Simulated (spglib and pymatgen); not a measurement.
```
CeCd3
1.0
    0.00000     3.65192     3.65192
    3.65192     0.00000     3.65192
    3.65192     3.65192     0.00000
Ce Cd
1 3
Direct
  0.00000   0.00000   0.00000
  0.50000   0.50000   0.50000
  0.75000   0.75000   0.75000
  0.25000   0.25000   0.25000
```

Q: Give the reciprocal lattice vectors (with 2π) and the volume of the Brillouin zone.

A: rows in 1/Å:
```
-0.8603   0.8603   0.8603
 0.8603  -0.8603   0.8603
 0.8603   0.8603  -0.8603
```

Zone volume 2.547 Å⁻³.

Q: How many irreducible k-points remain of a Γ-centred 10×10×10 mesh, with time reversal?

A: 47 of 1000.

Q: Give a standard band path and its points in this reciprocal basis.

A: One answer among several that fit: the path of Hinuma et al. (seekpath, lattice type cF2): Γ–X, X–U, K–Γ, Γ–L, L–W, W–X.

```tsv
point	k1	k2	k3
Γ	0.0000	0.0000	0.0000
X	0.5000	0.0000	0.5000
U	0.6250	0.2500	0.6250
K	0.3750	0.3750	0.7500
L	0.5000	0.5000	0.5000
W	0.5000	0.2500	0.7500
```

Structure: Materials Project mp-2863, relaxed with DFT. (spglib and pymatgen; tolerance 0.01 Å.)
